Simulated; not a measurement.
Reaction: C2H4O2 (SMILES CC(=O)O) → C2H3O2 (SMILES [CH2]C(=O)O, doublet) + H (doublet) (the C-H bond breaks)
Each species at its own B3LYP-D3(BJ)/def2-TZVP minimum, one conformer.

Total energies in hartree. UHF or UKS for unpaired electrons; spin-orbit terms are left out. Correlated methods leave the cores frozen. No relativity. For partners of very few electrons the exact lower level stands in for a higher one. The UHF reference of C2H3O2 ([CH2]C(=O)O, doublet) is spin-contaminated (<S^2> up to 0.06 over the pure value in the sets run).

```tsv
species	HF/cc-pVTZ	CCSD(T)/cc-pVTZ	HF/cc-pVQZ	CCSD(T)/cc-pVQZ	CCSD(T)/cc-pVDZ	CCSDT(Q)/cc-pVDZ
1: C2H4O2 (SMILES CC(=O)O)	-227.90250	-228.75241	-227.91968	-228.82409	-228.51669	-228.51919
2: C2H3O2 (SMILES [CH2]C(=O)O, doublet)	-227.27534	-228.08525	-227.29235	-228.15561	-227.85522	-227.85810
3: H (doublet)	-0.49981	-0.49981	-0.49995	-0.49995	-0.49928	-0.49928
```

Q: Work out the bond dissociation energy (electronic) in kcal/mol: take Hartree-Fock from cc-pVQZ, extrapolate the CCSD(T) correlation energy as X^-3 (X = 3, 4), and add CCSDT(Q) - CCSD(T) in cc-pVDZ. 1 hartree = 627.51 kcal/mol.

A: 
Species 1: correlation (64·(-0.90441) - 27·(-0.84991))/37 = -0.94418; step -0.00250; E1 = -227.91968 + (-0.94418) + (-0.00250) = -228.86636
Species 2: correlation (64·(-0.86326) - 27·(-0.80991))/37 = -0.90219; step -0.00288; E2 = -227.29235 + (-0.90219) + (-0.00288) = -228.19742
Species 3: correlation (64·(0.00000) - 27·(0.00000))/37 = 0.00000; step +0.00000; E3 = -0.49995 + (0.00000) + (+0.00000) = -0.49995
-1·E1 +1·E2 +1·E3 = 0.16899 hartree = 106.0 kcal/mol.
